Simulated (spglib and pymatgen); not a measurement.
```cif
data_O2Pr2S
_chemical_formula_sum 'Pr2 S1 O2'
_space_group_name_H-M_alt 'P-3m1'
_space_group_IT_number 164
_space_group_name_Hall '-P 3 2"'
_cell_length_a 4.00789
_cell_length_b 4.00789
_cell_length_c 6.87975
_cell_angle_alpha 90.000
_cell_angle_beta 90.000
_cell_angle_gamma 120.000
loop_
_atom_site_label
_atom_site_type_symbol
_atom_site_symmetry_multiplicity
_atom_site_Wyckoff_symbol
_atom_site_fract_x
_atom_site_fract_y
_atom_site_fract_z
_atom_site_occupancy
Pr1 Pr 2 d 0.33333 0.66667 0.28020 1
S1 S 1 a 0.00000 0.00000 0.00000 1
O1 O 2 d 0.66667 0.33333 0.37067 1
```

Task: Do the factor-group analysis of the Γ-point phonons.

Result: Point group -3m, 5 atoms in the primitive cell, 15 modes. Γ = 2A1g + 2Eg + 3A2u + 3Eu. Acoustic: A2u + Eu. IR active: 2A2u + 2Eu. Raman active: 2A1g + 2Eg. Silent: none. (Labels as in phonopy's character tables, standard setting.)

Structure: Materials Project mp-3236, relaxed with DFT. Analysis: spglib and pymatgen, 0.01 Å.
